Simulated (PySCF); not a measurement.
Gas-phase reaction: 2 Ga(CH3)2Cl + C2H2 (acetylene) → Ga(CH3)3 + GaHCl2 + C3H4 (allene)

Computed with PySCF and rigid-rotor harmonic-oscillator thermochemistry at 1 bar. † marks an energy on the PBE0/def2-TZVP geometry and frequencies; other levels use their own. MP2 freezes the core. 6-31G* has spherical d functions here. All species are closed-shell singlets. Ga: all electrons, no relativistic terms. Methyl groups turn as free rotors in Ga(CH3)2Cl, Ga(CH3)3. Ga(CH3)2Cl, GaHCl2: computed as isolated molecules; such fragments, hydroxides, amides, oligomers or adducts are transient or little studied in the gas. MP2 isn't extrapolated to the basis-set limit; its ΔH°(298 K) is 53.8 kJ in def2-SVP and 65.8 kJ in def2-TZVPP. The harmonic model lacks anharmonicity and excited electronic states, which grow with temperature; levels with a mode under 35 cm⁻¹ are left out.

ΔH° and ΔS° at 298 K: HF/6-31G* 43 kJ, -10 J/K; MP2/def2-SVP† 54 kJ, -12 J/K; PBE/def2-TZVP† 21 kJ, -12 J/K.

Q: With the heat capacities included, give log10 K (1 bar) at 500, 600, 1000, 1200, 1800 K from HF/6-31G*, MP2/def2-SVP†, PBE/def2-TZVP†.

A: 
```
T (K)  HF/6-31G*  MP2/def2-SVP†  PBE/def2-TZVP†
-----  ---------  -------------  --------------
500         -5.0           -6.3            -2.8
600         -4.3           -5.3            -2.4
1000        -2.9           -3.5            -1.8
1200        -2.5           -3.1            -1.6
1800        -1.9           -2.3            -1.3
```
